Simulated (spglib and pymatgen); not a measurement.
## YbIn2Pd in Cmcm

Space group Cmcm (No. 63); a = 4.486 Å, b = 10.251 Å, c = 7.958 Å, α = β = γ = 90.00°

```
atom  site  symmetry       x       y       z
----  ----  --------  ------  ------  ------
Yb      4c       m2m  0.0000  0.0667  0.7500
In      8f       m..  0.0000  0.6436  0.0528
Pd      4c       m2m  0.0000  0.2173  0.2500
```

**Question.** Do the factor-group analysis of the Γ-point phonons.

**Answer.** Point group mmm, 8 atoms in the primitive cell, 24 modes. Γ = 4Ag + 3B1g + B2g + 4B3g + Au + 4B1u + 4B2u + 3B3u. Acoustic: B1u + B2u + B3u. IR active: 3B1u + 3B2u + 2B3u. Raman active: 4Ag + 3B1g + B2g + 4B3g. Silent: Au. (Labels as in phonopy's character tables, standard setting.)

Coordinates from mp-20240 of the Materials Project (computed, not measured). (spglib and pymatgen; tolerance 0.01 Å.)
